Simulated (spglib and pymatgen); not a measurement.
A powder of EuTe is cubic.

Simulated powder pattern, Cu Kα, λ = 1.54184 Å (kinematic, ideal powder, no thermal factors, no anomalous dispersion; the 18 strongest lines at most, above 1 %, up to 2θ = 90°):

```tsv
2θ (°)	I/Imax (%)
23.45	1.9
27.15	100
38.77	78
45.81	1.2
47.97	28
55.99	13
63.31	36
70.18	27
83.18	8.6
89.51	18
```

**Question.** What lattice and cell parameters give these lines?

**Answer.** With 1/d² = (h² + k² + l²)/a², the values of sin²θ stand in the ratios 3 : 4 : 8 : 11 : 12 : 16 : 20 : 24 : 32 : 36. Centring F, a = b = c = 6.5697 Å, α = β = γ = 90.00°. Lines: 23.45° (111), 27.15° (200), 38.77° (220), 45.81° (311), 47.97° (222), 55.99° (400), 63.31° (420), 70.18° (422), 83.18° (440), 89.51° (442)+(600). The structure behind the pattern has space group Fm-3m (No. 225); the lines alone need not fix it.

Coordinates from mp-542583 of the Materials Project (computed, not measured). By spglib and pymatgen, symprec 0.01 Å.
